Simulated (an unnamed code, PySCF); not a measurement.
CH₆FGaO, neutral, multiplicity 1. Atoms are numbered in the order given.

```xyz
10

Ga    -0.8356     0.0574    -0.0756
H     -1.3230    -0.0358     1.4086
H     -1.4610    -0.5517    -1.3796
F      0.1452     1.5262    -0.3952
C      2.0171    -0.5501     0.7063
O      0.9109    -1.1366    -0.0167
H      2.8955    -1.2059     0.6247
H      1.6961    -0.4923     1.7532
H      2.2226     0.4604     0.3278
H      1.1773    -1.2978    -0.9372
```
Charge 0, spin multiplicity 1.

The structure is a stationary point at TPSSh-D3(BJ)/def2-SVP. The structure was generated by enumeration; whether it is a known compound was not checked.

Vertical ionisation energy (IE) and electron affinity (EA) in eV. Rows of orbital energies are one-electron estimates. Where ΔSCF, EOM or ADC give a negative EA the extra electron is unbound and the value depends on the basis.

| level | IE | EA |
|---|---|---|
| −ε(HOMO), −ε(LUMO), B3LYP/def2-TZVP (PySCF) | [?] | [?] |
| −ε(HOMO), −ε(LUMO), PBE/def2-TZVP (PySCF) | 6.67 | 1.06 |
| ΔSCF, PBE0/def2-SVPD (unnamed code), final states of multiplicity 2 and 2 | 10.49 | -0.94 |
| ΔSCF, PBE/def2-SVPD (unnamed code), final states of multiplicity 2 and 2 | 10.06 | -0.78 |

Complete the blanks. (The exact figures need the calculation; the answer reports its results.)


- −ε(HOMO), −ε(LUMO), B3LYP/def2-TZVP (PySCF), IE: 7.88
- −ε(HOMO), −ε(LUMO), B3LYP/def2-TZVP (PySCF), EA: 0.49

What vertical singlet–triplet gap does ΔSCF give with PBE0/def2-SVPD (unnamed code) and with PBE/def2-SVPD (unnamed code)? (An estimate is asked for; the answer gives what the named calculation found.)

6.36 and 5.86 eV (triplet above singlet where positive).
